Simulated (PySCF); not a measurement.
Tautomers of CC(=O)CC#N. Gas-phase values, no solvent. One relaxed conformer stands for each flexible species; it need not be the lowest. Strings in code marks are SMILES.

The four lowest singlet excitations (Tamm–Dancoff). Computed with TPSSh-D3(BJ)/def2-TZVP // CAM-B3LYP-D3(BJ)/def2-TZVP in PySCF. Excitations are Tamm–Dancoff values on a coarser integration grid. The basis has no diffuse functions, so Rydberg states are missing or too high.

| state | energy (eV) | wavelength (nm) | oscillator strength |
|---|---|---|---|
| S1 | 6.08 | 204 | 0.002 |
| S2 | 6.37 | 195 | 0.542 |
| S3 | 6.39 | 194 | 0.000 |
| S4 | 6.71 | 185 | 0.000 |

**Question.** Which member gives these states?
A. `C/C(O)=C\C#N`
B. `CC(=O)CC#N`
C. `C/C(O)=C/C#N`
D. `C=C(O)CC#N`

**Answer.** A, `C/C(O)=C\C#N`
